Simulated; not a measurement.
The slab is wurtzite AlN(10-10), 3x2 cell, 3 double layers, lowest double layer fixed; cell 9.3 x 10.0 Å; about 6 Å thick over the host's atoms, 24 atoms held. Computed with PBE-D3(BJ) (plane waves to 420 eV, PAW). k mesh 1 x 1 x 1. The slab states are spin-polarised. No spin-orbit coupling. Slab thickness, cell and mesh are as stated and are not converged limits. Each barrier is the saddle point's height over the relaxed start (climbing-image NEB, finished by a saddle search where needed); no vibrational corrections are included. The saddle order is not shown. The ends were relaxed from one prepared geometry each.

The reaction: In adatom hops by one surface period along a (3.1 Å).

Relaxed start, atoms near the reaction:

```
atom    x (Å)   y (Å)  z (Å)
------  -----  ------  -----
N(0)    0.006   1.861  7.213
Al(1)   0.018   0.102  6.995
Al(2)   1.567   2.421  6.440
N(3)    1.552  -5.622  6.349
Al(4)   1.576  -0.018  4.528
N(5)    1.559   1.877  4.554
N(12)   0.018  -3.122  7.238
Al(13)  0.005  -4.881  6.988
Al(14)  1.543  -2.524  6.413
N(15)   1.576  -0.637  6.365
Al(16)  1.557  -5.009  4.494
N(17)   1.565  -3.111  4.563
N(24)   3.114   1.878  7.209
Al(25)  3.114   0.073  7.238
Al(26)  4.661   2.421  6.440
N(27)   4.676  -5.622  6.349
Al(28)  4.653  -0.018  4.528
N(29)   4.670   1.877  4.554
N(36)   3.114  -3.150  7.236
Al(37)  3.114  -4.935  6.980
Al(38)  4.685  -2.524  6.413
N(39)   4.652  -0.637  6.365
Al(40)  4.671  -5.009  4.494
N(41)   4.663  -3.111  4.563
Al(42)  3.114  -2.503  3.715
N(43)   3.114  -0.616  3.660
N(48)   6.222   1.861  7.213
Al(49)  6.210   0.102  6.995
Al(50)  7.778   2.433  6.448
N(51)   7.778  -5.618  6.362
Al(52)  7.778  -0.024  4.513
N(53)   7.778   1.873  4.562
Al(54)  6.224   2.462  3.723
N(60)   6.210  -3.122  7.238
Al(61)  6.223  -4.881  6.988
Al(62)  7.778  -2.536  6.472
N(63)   7.778  -0.643  6.379
Al(64)  7.778  -5.001  4.503
N(65)   7.778  -3.104  4.577
Al(66)  6.225  -2.505  3.726
N(67)   6.218  -0.613  3.674
In(a0)  3.114  -2.143  9.413
```

### Question
What does the calculation give for this step?

### Answer
Barrier 0.15 eV forward and 0.15 eV back, reaction energy 0.00 eV. The cell's magnetic moment is 1.0 μB at the start and 1.0 μB at the end. The end is a site of the same kind as the start; an exactly equivalent site would give a reaction energy of zero.

### Question
How long are the bonds that change, at the top of the path?

### Answer
```csv
pair,start (Å),top (Å),end (Å)
N(36)-In(a0),2.40,2.67,3.91
N(60)-In(a0),3.91,2.67,2.40
```
